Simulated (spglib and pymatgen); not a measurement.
## GdSF: one structure

GdSF: tetragonal, a = 3.8334 Å, b = 3.8334 Å, c = 6.8587 Å, α = 90.00°, β = 90.00°, γ = 90.00°.

Task: Give the spacings of the planes (1 3 -1) and (302) and the angle between them.

Result: d(1 3 -1) = 1.194 Å, d(302) = 1.197 Å, angle between normals 76.6°; both lie in the zone [6 -5 -9].

Task: Give the spacings of the planes (102) and (013) and the angle between them.

Result: d(102) = 2.556 Å, d(013) = 1.964 Å, angle between normals 50.2°; both lie in the zone [-2 -3 1].

Task: Give the spacings of the planes (-1 3 2) and (331) and the angle between them.

Result: d(-1 3 2) = 1.143 Å, d(331) = 0.896 Å, angle between normals 62.5°; both lie in the zone [-3 7 -12].

The structure is the DFT-relaxed one (GGA, GGA+U or r2SCAN) of Materials Project entry mp-3799. (spglib and pymatgen; tolerance 0.01 Å.)
